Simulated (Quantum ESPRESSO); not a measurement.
Field gradients of Cs₂LiYI₆ from a PBE PAW density (pw.x of a modified build of Quantum ESPRESSO, JTH datasets) with the all-electron reconstruction of Petrilli and co-workers, 20 Ha, k-mesh 4×4×4 through Γ:

```
CELL_PARAMETERS angstrom
      0.00000     5.99017     5.99017
      5.99017     0.00000     5.99017
      5.99017     5.99017     0.00000
ATOMIC_POSITIONS crystal
  Cs 0.75000 0.75000 0.75000
  Cs 0.25000 0.25000 0.25000
  Li 0.50000 0.50000 0.50000
  Y  0.00000 0.00000 0.00000
  I  0.74862 0.25138 0.25138
  I  0.25138 0.74862 0.74862
  I  0.25138 0.74862 0.25138
  I  0.74862 0.25138 0.74862
  I  0.25138 0.25138 0.74862
  I  0.74862 0.74862 0.25138
```
The geometry is a computed Materials Project entry, not a measured one. It is Cs2LiYI6 in Fm-3m; whether this form has been observed was not checked. Stability against distortions was not tested. The run has no spin polarisation.

Vzz is the sum of three terms, each taken along its main axis: the smooth valence density, the ions (nucleus and frozen core) with the augmentation charges of all other spheres, and the all-electron minus smooth density in the atom's own sphere. The split hangs on the datasets.  Cores are frozen. I had no test against all-electron runs. Spin–orbit coupling is left out, a limit on I.

| site | smooth valence density | ions and other spheres | own sphere | Vzz (a.u.) |
|---|---|---|---|---|
| I (atoms 5, 6, 7, 8, 9, 10) | -0.107 | 0.127 | … | … |

Task: What belongs in the gaps?

Result: 
- I (atoms 5, 6, 7, 8, 9, 10), own sphere: 1.911
- I (atoms 5, 6, 7, 8, 9, 10), Vzz (a.u.): 1.931
